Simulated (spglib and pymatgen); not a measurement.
Space group P2₁/c (No. 14); a = 5.2310 Å, b = 5.6332 Å, c = 10.0886 Å, α = 90.00°, β = 114.10°, γ = 90.00°

```
atom  site  symmetry       x       y       z
----  ----  --------  ------  ------  ------
Li      4e         1  0.0636  0.7695  0.1581
Sn      2b        -1  0.5000  0.5000  0.5000
H       4e         1  0.0033  0.6775  0.3794
H       4e         1  0.3331  0.4207  0.0626
H       4e         1  0.4416  0.2530  0.2691
O       4e         1  0.1140  0.5936  0.3342
O       4e         1  0.2561  0.2584  0.0488
O       4e         1  0.5861  0.2544  0.3692
```

Problem. Decompose the zone-centre vibrations into irreducible representations and say which are IR or Raman active.

Solution. Point group 2/m, 30 atoms in the primitive cell, 90 modes. Γ = 21Ag + 21Bg + 24Au + 24Bu. Acoustic: Au + 2Bu. IR active: 23Au + 22Bu. Raman active: 21Ag + 21Bg. Silent: none. (Labels as in phonopy's character tables, standard setting.)

Coordinates from mp-1194119 of the Materials Project (computed, not measured). Analysis: spglib and pymatgen, 0.01 Å.
